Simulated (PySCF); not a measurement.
trifluoroiodomethane (CF3I), SMILES FC(I)(F)F. Coordinates come from a r2SCAN-D4/def2-SVP optimisation. The def2 effective core potentials stand for the cores of I; spin–orbit coupling is left out.

The numbers are results of r2SCAN-D4/def2-SVP in PySCF, not measurements.

Harmonic wavenumbers (cm⁻¹): 268, 268, 275, 542, 542, 750, 1068, 1235, 1235. Rotational constants (GHz): 5.720, 1.495, 1.495; symmetry number 3.

**Question.** Work out the zero-point energy and the ideal-gas rigid-rotor harmonic-oscillator thermochemistry at 298.15 K and 1 atm.

**Answer.** ZPE = ½ Σ hcν = ½ × 6184 cm⁻¹ = 8.84 kcal/mol. H − E(el) = 12.41 kcal/mol. Entropy in cal/(mol K): translation 41.72, rotation 25.44, vibration 6.29, total 73.46. G − E(el) = -9.49 kcal/mol. Cp = 16.86 cal/(mol K).
